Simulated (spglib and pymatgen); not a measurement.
Input:

```xyz
18
Lattice="7.1456 0.0000 0.0000 -3.5728 6.1883 0.0000 0.0000 0.0000 5.2447" Properties=species:S:1:pos:R:3 pbc="T T T"
V      0.0000     4.1255     0.0000
V      3.5728     2.0628     0.0000
V      3.5728     2.0628     2.6223
V      0.0000     4.1255     2.6223
V      5.5542     0.0000     3.9335
V      1.5914     0.0000     1.3112
V      2.7771     4.8101     1.3112
V      0.7957     1.3782     3.9335
V     -2.7771     4.8101     3.9335
V     -0.7957     1.3782     1.3112
As     2.8743     0.0000     3.9335
As     4.2714     0.0000     1.3112
As     1.4371     2.4892     1.3112
As     2.1357     3.6991     3.9335
As    -1.4371     2.4892     3.9335
As    -2.1357     3.6991     1.3112
C      0.0000     0.0000     0.0000
C      0.0000     0.0000     2.6223
```

Problem. What is the symmetry of this crystal? Give space group, standard cell and sites.

Solution. Hexagonal, point group 6/mmm, Pearson symbol hP18; the primitive cell holds 18 atoms. Sites, in one of the equivalent choices of origin:

Space group P6₃/mcm (No. 193); a = 7.1456 Å, b = 7.1456 Å, c = 5.2447 Å, α = 90.00°, β = 90.00°, γ = 120.00°

| atom | site | symmetry | x | y | z |
|---|---|---|---|---|---|
| V | 4d | 3.2 | 0.3333 | 0.6667 | 0.0000 |
| V | 6g | m2m | 0.2227 | 0.2227 | 0.7500 |
| As | 6g | m2m | 0.4022 | 0.4022 | 0.2500 |
| C | 2b | -3.m | 0.0000 | 0.0000 | 0.0000 |

Structure: Materials Project mp-1189345, relaxed with DFT. Analysis: spglib and pymatgen, 0.01 Å.
